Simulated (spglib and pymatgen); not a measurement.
Space group P-3m1 (No. 164); a = 4.215 Å, b = 4.215 Å, c = 6.921 Å, α = 90.00°, β = 90.00°, γ = 120.00°

```json
[
 {"atom": "Pr", "site": "1a", "symmetry": "-3m.", "x": "0.0000", "y": "0.0000", "z": "0.0000"},
 {"atom": "Al", "site": "2d", "symmetry": "3m.", "x": "0.6667", "y": "0.3333", "z": "0.3621"},
 {"atom": "Si", "site": "2d", "symmetry": "3m.", "x": "0.3333", "y": "0.6667", "z": "0.2725"}
]
```

In the conventional cell, repeated periodically, the Si atom at (0.3333, 0.6667, 0.2725) of the first cell is replaced by Sc; no atom relaxes.

Q: What space group results, and how do the sites split?

A: Trigonal, point group 3m (order 6, from 12), Pearson symbol hP5. Geometry alone; nothing is said of energy. Sites in one of the equivalent settings:

Space group P3m1 (No. 156); a = b = 4.2149 Å, c = 6.9206 Å, α = β = 90.00°, γ = 120.00°

| atom | site | symmetry | x | y | z |
|---|---|---|---|---|---|
| Pr | 1a | 3m. | 0.0000 | 0.0000 | 0.0000 |
| Al | 1c | 3m. | 0.6667 | 0.3333 | 0.3621 |
| Al | 1b | 3m. | 0.3333 | 0.6667 | 0.6379 |
| Si | 1c | 3m. | 0.6667 | 0.3333 | 0.7275 |
| Sc | 1b | 3m. | 0.3333 | 0.6667 | 0.2725 |

Coordinates from mp-12856 of the Materials Project (computed, not measured). Analysis: spglib and pymatgen, 0.01 Å.
